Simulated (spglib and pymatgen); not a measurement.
**Tb6IrI10 in P-1**

Space group P-1 (No. 2); a = 7.722 Å, b = 9.638 Å, c = 9.750 Å, α = 107.48°, β = 97.14°, γ = 104.85°

```json
[
 {"atom": "Tb", "site": "2i", "symmetry": "1", "x": "0.3534", "y": "0.1275", "z": "0.1686"},
 {"atom": "Tb", "site": "2i", "symmetry": "1", "x": "0.9701", "y": "0.2794", "z": "0.0828"},
 {"atom": "Tb", "site": "2i", "symmetry": "1", "x": "0.1154", "y": "0.0417", "z": "0.7563"},
 {"atom": "Ir", "site": "1a", "symmetry": "-1", "x": "0.0000", "y": "0.0000", "z": "0.0000"},
 {"atom": "I", "site": "2i", "symmetry": "1", "x": "0.3549", "y": "0.4560", "z": "0.2742"},
 {"atom": "I", "site": "2i", "symmetry": "1", "x": "0.7875", "y": "0.2628", "z": "0.3506"},
 {"atom": "I", "site": "2i", "symmetry": "1", "x": "0.4517", "y": "0.8133", "z": "0.0908"},
 {"atom": "I", "site": "2i", "symmetry": "1", "x": "0.2645", "y": "0.0899", "z": "0.4647"},
 {"atom": "I", "site": "2i", "symmetry": "1", "x": "0.0851", "y": "0.3714", "z": "0.8190"}
]
```

Task: Generate every atomic position in the conventional cell.

Result: 17 atoms, in fractional coordinates:

```tsv
atom	x	y	z
Tb	0.3534	0.1275	0.1686
Tb	0.6466	0.8725	0.8314
Tb	0.0299	0.7206	0.9172
Tb	0.9701	0.2794	0.0828
Tb	0.1154	0.0417	0.7563
Tb	0.8846	0.9583	0.2437
Ir	0.0000	0.0000	0.0000
I	0.3549	0.4560	0.2742
I	0.6451	0.5440	0.7258
I	0.2125	0.7372	0.6494
I	0.7875	0.2628	0.3506
I	0.4517	0.8133	0.0908
I	0.5483	0.1867	0.9092
I	0.2645	0.0899	0.4647
I	0.7355	0.9101	0.5353
I	0.0851	0.3714	0.8190
I	0.9149	0.6286	0.1810
```

The structure is the DFT-relaxed one (GGA, GGA+U or r2SCAN) of Materials Project entry mp-1105727. Analysis: spglib and pymatgen, 0.01 Å.
